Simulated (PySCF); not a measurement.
C2H3ClO2Si, SMILES Cl[SiH]1OC=CO1. Geometry: PBE-D3(BJ)/def2-SVP. The structure was generated by enumeration, and PubChem lists no compound with its InChIKey, so it may never have been made.

Method: PySCF with PBE-D3(BJ)/def2-SVP.

Harmonic wavenumbers (cm⁻¹): 105, 173, 299, 487, 531, 566, 675, 705, 731, 790, 797, 835, 856, 1048, 1059, 1182, 1288, 1624, 2264, 3177, 3199. Rotational constants (GHz): 5.201, 1.730, 1.547; symmetry number 1.

Work out the zero-point energy and the ideal-gas rigid-rotor harmonic-oscillator thermochemistry at 298.15 K and 1 atm.

ZPE = ½ Σ hcν = ½ × 22391 cm⁻¹ = 133.93 kJ/mol. H − E(el) = 151.95 kJ/mol. Entropy in J/(mol K): translation 168.72, rotation 115.22, vibration 45.54, total 329.47. G − E(el) = 53.72 kJ/mol. Cp = 96.35 J/(mol K). Modes under 150 cm⁻¹ make the vibrational entropy uncertain.
